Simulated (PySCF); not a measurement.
Gas-phase reaction: 2 GeH₃ + 3 F₂ → 2 GeH₂F₂ + 2 HF

Energies from PySCF, thermal terms from the rigid-rotor harmonic-oscillator model, ideal gas at 1 bar. † marks an energy on the PBE0/def2-TZVP geometry and frequencies; other levels use their own. CCSD(T) freezes the core. 6-31G* has spherical d functions here. Open shells (unrestricted): GeH₃ (multiplicity 2); the rest are closed-shell singlets. B3LYP is the form with VWN-RPA correlation. Ge: all electrons, no relativistic terms. GeH₃, GeH₂F₂: computed as isolated molecules; such fragments, hydroxides, amides, oligomers or adducts are transient or little studied in the gas. CCSD(T) isn't extrapolated to the basis-set limit.

B3LYP/def2-TZVP† gives ΔH°(298 K) = -2041 kJ.

### Question
What do HF/6-31G*, CCSD(T)/def2-SVP†, B3LYP/6-31G* give?

### Answer
HF/6-31G*: -2038 kJ; CCSD(T)/def2-SVP†: -2013 kJ; B3LYP/6-31G*: -1888 kJ. For scale, ΔH°(298 K) is -2041 kJ at this level, -2076 kJ at ωB97M-V/def2-TZVP†, and runs from -2211 to -1803 kJ over the 20 levels computed.
